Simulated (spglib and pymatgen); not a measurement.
```yaml
crystal:
  lattice:
    - [0.00000, 2.88714, 2.88714]
    - [2.88714, 0.00000, 2.88714]
    - [2.88714, 2.88714, 0.00000]
  atoms:
    - { symbol: Al, position: [0.00000, 0.00000, 0.00000] }
    - { symbol: Fe, position: [0.50000, 0.50000, 0.50000] }
    - { symbol: Fe, position: [0.25000, 0.25000, 0.25000] }
    - { symbol: Fe, position: [0.75000, 0.75000, 0.75000] }
```

**Question.** Give it as an XYZ file.

**Answer.** 
```xyz
4
Lattice="0.0000 2.8871 2.8871 2.8871 0.0000 2.8871 2.8871 2.8871 0.0000" Properties=species:S:1:pos:R:3 pbc="T T T"
Al     0.0000     0.0000     0.0000
Fe     2.8871     2.8871     2.8871
Fe     1.4436     1.4436     1.4436
Fe     4.3307     4.3307     4.3307
```

Structure: Materials Project mp-2018, relaxed with DFT. Analysis: spglib and pymatgen, 0.01 Å.
